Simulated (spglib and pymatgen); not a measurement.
```cif
data_Br24La24Si8
_chemical_formula_sum 'La24 Si8 Br24'
_space_group_name_H-M_alt 'I4132'
_space_group_IT_number 214
_space_group_name_Hall 'I 4bd 2c 3'
_cell_length_a 12.25269
_cell_length_b 12.25269
_cell_length_c 12.25269
_cell_angle_alpha 90.000
_cell_angle_beta 90.000
_cell_angle_gamma 90.000
loop_
_atom_site_label
_atom_site_type_symbol
_atom_site_symmetry_multiplicity
_atom_site_Wyckoff_symbol
_atom_site_fract_x
_atom_site_fract_y
_atom_site_fract_z
_atom_site_occupancy
La1 La 24 g 0.11548 0.36548 0.12500 1
Si1 Si 8 a 0.12500 0.12500 0.12500 1
Br1 Br 24 h 0.11951 0.13049 0.62500 1
```

**Question.** List the strongest reflections for Ag Kα radiation (λ = 0.560885 Å).

**Answer.** Simulated powder pattern, Ag Kα, λ = 0.560885 Å (kinematic, ideal powder, no thermal factors, no anomalous dispersion; the 30 strongest lines at most, above 1 %, up to 2θ = 30°):

| 2θ (°) | I/Imax (%) | hkl |
|---|---|---|
| 3.71 | 13 | (110) |
| 6.43 | 14 | (211) |
| 8.30 | 1.5 | (310) |
| 9.10 | 5.8 | (222) |
| 9.83 | 28 | (321) |
| 10.51 | 100 | (400) |
| 11.15 | 1.7 | (411)+(330) |
| 12.33 | 14 | (332) |
| 13.40 | 3.1 | (510)+(431) |
| 14.88 | 78 | (440) |
| 16.22 | 4.4 | (532)+(611) |
| 17.06 | 2.2 | (541) |
| 17.47 | 2.9 | (622) |
| 17.86 | 4.9 | (631) |
| 18.25 | 29 | (444) |
| 18.63 | 1.7 | (543)+(550) |
| 19.37 | 12 | (721)+(633) |
| 20.77 | 10 | (732)+(651) |
| 21.10 | 14 | (800) |
| 23.32 | 3.0 | (752) |
| 23.63 | 38 | (840) |
| 24.51 | 3.9 | (761)+(655) |
| 25.08 | 1.2 | (851)+(930) |
| 25.64 | 5.1 | (763)+(932) |
| 25.92 | 28 | (844) |
| 26.19 | 1.3 | (941)+(853) |
| 26.73 | 3.4 | (772)+(10 1 1) |
| 27.26 | 1.3 | (943)+(950) |
| 27.78 | 2.9 | (765)+(10 3 1) |
| 29.77 | 3.8 | (11 2 1)+(963) |

Structure: Materials Project mp-29995, relaxed with DFT. By spglib and pymatgen, symprec 0.01 Å.
